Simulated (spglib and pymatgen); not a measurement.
## SmSiRu: one structure

This cell was written in a non-standard basis with a shifted origin.

```yaml
crystal:
  lattice:
    - [6.84917, -3.26078, 4.84985]
    - [-4.68153, 0.00110, -6.42888]
    - [7.76377, -0.98760, 1.41274]
  atoms:
    - { symbol: Ru, position: [0.03924, 0.78151, 0.04549] }
    - { symbol: Ru, position: [0.03924, 0.28151, 0.54549] }
    - { symbol: Si, position: [0.71811, 0.46038, 0.86662] }
    - { symbol: Si, position: [0.36037, 0.60264, 0.72436] }
    - { symbol: Sm, position: [0.85776, 0.10003, 0.22697] }
    - { symbol: Sm, position: [0.22072, 0.96299, 0.36401] }
```

Problem. What is the symmetry of this crystal? Give space group, standard cell and sites.

Solution. Tetragonal, point group 4/mmm, Pearson symbol tP6; the primitive cell holds 6 atoms. Sites, in one of the equivalent choices of origin:

Space group P4/nmm, origin choice 1 (No. 129); a = b = 4.2211 Å, c = 6.7402 Å, α = β = γ = 90.00°

| atom | site | symmetry | x | y | z |
|---|---|---|---|---|---|
| Sm | 2c | 4mm | 0.0000 | 0.5000 | 0.3185 |
| Si | 2c | 4mm | 0.5000 | 0.0000 | 0.1789 |
| Ru | 2a | -4m2 | 0.0000 | 0.0000 | 0.0000 |

Structure: Materials Project mp-8655, relaxed with DFT. Analysis: spglib and pymatgen, 0.01 Å.
